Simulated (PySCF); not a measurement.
Gas-phase reaction: In2O + 2 ClO ⇌ 2 InCl + 3 O

Method: PySCF energies (xtb for GFN2) plus ideal-gas RRHO corrections (1 bar). † marks an energy on the PBE0/def2-TZVP geometry and frequencies; other levels use their own. Open shells (unrestricted): ClO (multiplicity 2, electronic degeneracy 4), O (multiplicity 3, electronic degeneracy 9); the rest are closed-shell singlets. GFN2 has no spin-polarisation term. Spin-orbit splitting is ignored; it lowers the true energy and changes the entropy of ClO, O. In: scalar-relativistic def2 core potential, no spin-orbit coupling. The harmonic model lacks anharmonicity and excited electronic states, which grow with temperature; levels with a mode under 35 cm⁻¹ are left out. Soft modes under 120 cm⁻¹ make the harmonic entropy rough for In2O.

```csv
level,"ΔE electronic, kJ","ΔH°(298 K), kJ","ΔS°(298 K), J/K","ΔG°(1600 K), kJ"
GFN2-xTB,1394,1387,232,1006
PBE/def2-TZVP†,576,568,223,199
PBE0/def2-QZVP†,433,425,223,56
PBE0/def2-SVP†,360,353,223,-16
PBE0/def2-TZVP,425,418,223,49
LDA/def2-TZVP†,797,789,223,420
ωB97M-V/def2-TZVP†,432,425,223,56
ωB97X-V/def2-TZVP†,440,432,223,63
```
ΔH° is lowest at PBE0/def2-SVP† and highest at GFN2-xTB. No reference value is set beside these.
